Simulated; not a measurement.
System: SnS2/SnS2 (1T bilayer).

The cell holds 6 atoms: 2 Sn and 4 S. Cell: a = 3.627 Å, b = 3.627 Å, c = 40.500 Å, α = 90.0°, β = 90.0°, γ = 120.0°. Regions: layer 1 (SnS2), 3 atoms (1 Sn and 2 S); layer 2 (SnS2), 3 atoms (1 Sn and 2 S). Vacuum lies along c.

```xyz
6
Lattice="3.6265 0.0000 0.0000 -1.8133 3.1407 0.0000 0.0000 0.0000 40.5000" Properties=species:S:1:pos:R:3
Sn    0.0000    0.0000   17.3933
S     0.0000    2.0938   18.8620
S     1.8133    1.0469   15.9318
Sn    1.8133    1.0469   23.1046
S     0.0000    2.0938   24.5682
S     0.0000    0.0000   21.6369
```

The structure was relaxed with LDA. The runs that relaxed it are not among those shown.

Gaps computed with an electronic-structure code without a self-energy: LDA 1.31 eV and LDA+SOC 1.31 eV.

What gap should G0W0 on LDA give (6×6×1 mesh, 680 empty bands, screening to 75 eV, PAW set soft_1 files)?

About 2.41 eV: on its mesh the run moves the gap from 1.31 eV by +1.10 eV. Bands and cutoff are finite, so the gap is not at the basis limit. The miss can reach some tenths of an eV and take either sign; the mesh is an error of its own. The mesh in the plane is coarse for a sheet; gap and any exciton binding can still move on denser ones. The many-body steps are scalar-relativistic: spin-orbit coupling is not in them.

Measured cost of this study's runs, whether or not they are used above (SnS2, 6 atoms, k-mesh 6×6×1, cutoff 420 eV), all on 4 threads of Arm Neoverse V1, shared host:

| run | level | empty bands | screening cutoff | frequencies | wall time |
| --- | --- | --- | --- | --- | --- |
| SCF and bands | LDA | – | – | – | 10 s |
| G0W0 | LDA | 680 | 75 eV | contour deformation | 20 min |
| SCF and bands | LDA, spin-orbit | – | – | – | 43 s |

[Paths, hosts, dates, memory and timing lines, banners, echoed tables and standing remarks are left out of the program output.]

[Logs are printed without paths, hosts, clocks, repeated set-up lines and the standing remarks that a program may print on its own settings, such as how far it seeks lower states.]

[Runs of the session that timed out or met a known fault of the program may be left out.]

[Cells called generated may have been cut or substituted from an entry of the Crystallography Open Database or the Materials Project.]

[Hosts, paths, dates, database ids (printed as entryN), source tags and the programs' standing remarks are cut or masked in the printed files.]
